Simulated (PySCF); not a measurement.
Gas-phase reaction: 2 AgBr ⇌ Ag2 + Br2

Computed with PySCF and rigid-rotor harmonic-oscillator thermochemistry at 1 bar. † marks an energy on the PBE0/def2-TZVP geometry and frequencies. CCSD(T) freezes the core. All species are closed-shell singlets. B3LYP is the form with VWN-RPA correlation. Ag: scalar-relativistic def2 core potential, no spin-orbit coupling. Br: all electrons, no relativistic terms. CCSD(T) isn't extrapolated to the basis-set limit.

BLYP/def2-TZVP† gives ΔH°(298 K) = 141 kJ.

Question: What do PBE/def2-TZVP†, B3LYP/def2-TZVP†, CCSD(T)/def2-TZVPP† give?

Answer: PBE/def2-TZVP†: 150 kJ; B3LYP/def2-TZVP†: 167 kJ; CCSD(T)/def2-TZVPP†: 200 kJ. For scale, ΔH°(298 K) is 141 kJ at this level, 216 kJ at ωB97M-V/def2-TZVP†, and runs from 117 to 283 kJ over the 18 levels computed.
